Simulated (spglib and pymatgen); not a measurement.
Space group P2/c (No. 13); a = 8.8925 Å, b = 7.5322 Å, c = 13.1775 Å, α = γ = 90.00°, β = 105.57°

```json
[
 {"atom": "Al", "site": "4g", "symmetry": "1", "x": "0.2834", "y": "0.2156", "z": "0.5467"},
 {"atom": "In", "site": "2e", "symmetry": "2", "x": "0.0000", "y": "0.0824", "z": "0.7500"},
 {"atom": "In", "site": "2f", "symmetry": "2", "x": "0.5000", "y": "0.3930", "z": "0.2500"},
 {"atom": "Br", "site": "4g", "symmetry": "1", "x": "0.2014", "y": "0.2554", "z": "0.3654"},
 {"atom": "Br", "site": "4g", "symmetry": "1", "x": "0.1582", "y": "0.5789", "z": "0.1262"},
 {"atom": "Br", "site": "4g", "symmetry": "1", "x": "0.5487", "y": "0.7341", "z": "0.1038"},
 {"atom": "Br", "site": "4g", "symmetry": "1", "x": "0.2169", "y": "0.0660", "z": "0.0888"}
]
```

How many optical modes are there at Γ, of which symmetry, and which show in IR and Raman spectra?

Point group 2/m, 24 atoms in the primitive cell, 72 modes. Γ = 17Ag + 19Bg + 17Au + 19Bu. Acoustic: Au + 2Bu. IR active: 16Au + 17Bu. Raman active: 17Ag + 19Bg. Silent: none. (Labels as in phonopy's character tables, standard setting.)

Coordinates from mp-1214853 of the Materials Project (computed, not measured). By spglib and pymatgen, symprec 0.01 Å.
